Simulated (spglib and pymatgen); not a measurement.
# Zr9NiMo4: a form to analyse

Space group P6₃/mmc (No. 194); a = 8.8377 Å, b = 8.8377 Å, c = 8.3978 Å, α = 90.00°, β = 90.00°, γ = 120.00°

```
atom  site  symmetry       x       y       z
----  ----  --------  ------  ------  ------
Zr     12k       .m.  0.1990  0.3981  0.0557
Zr      6h       mm2  0.5411  0.0822  0.2500
Ni      2c      -6m2  0.3333  0.6667  0.2500
Mo      6h       mm2  0.2199  0.1100  0.2500
Mo      2a      -3m.  0.0000  0.0000  0.0000
```

### Question
Compute the powder pattern for Co Kα radiation (λ = 1.79026 Å).

### Answer
Simulated powder pattern, Co Kα, λ = 1.79026 Å (kinematic, ideal powder, no thermal factors, no anomalous dispersion; the 30 strongest lines at most, above 1 %, up to 2θ = 90°):

```tsv
2θ (°)	d (Å)	I/Imax (%)	hkl
13.43	7.654	18	(1 0 -1 0)
24.62	4.199	1.8	(0002)
29.79	3.482	2.2	(2 0 -2 1)
36.05	2.893	11	(2 1 -3 0)
36.90	2.828	13	(2 0 -2 2)
38.21	2.735	2.9	(2 1 -3 1)
39.81	2.629	18	(1 0 -1 3)
41.08	2.551	13	(3 0 -3 0)
43.02	2.441	70	(3 0 -3 1)
44.14	2.382	100	(2 1 -3 2)
46.68	2.259	45	(2 0 -2 3)
47.80	2.209	22	(2 2 -4 0)
48.48	2.180	2.1	(3 0 -3 2)
50.47	2.099	14	(0004)
51.56	2.058	6.9	(3 1 -4 1)
52.48	2.025	1.8	(1 0 -1 4)
54.49	1.955	3.2	(2 2 -4 2)
58.20	1.841	2.5	(2 0 -2 4)
63.91	1.691	3.1	(3 1 -4 3)
66.25	1.638	3.1	(4 1 -5 1)
69.04	1.580	2.2	(4 0 -4 3)
71.57	1.531	3.2	(5 0 -5 0)
72.05	1.522	3.9	(2 2 -4 4)
74.00	1.487	21	(3 2 -5 3)
74.85	1.473	17	(3 3 -6 0)
76.99	1.438	22	(5 0 -5 2)
79.30	1.403	24	(3 0 -3 5)
79.52	1.400	3.6	(0006)
80.18	1.390	2.2	(3 3 -6 2)
85.63	1.317	1.7	(3 1 -4 5)
```

Structure: Materials Project mp-1193397, relaxed with DFT. Worked out with spglib and pymatgen to 0.01 Å.
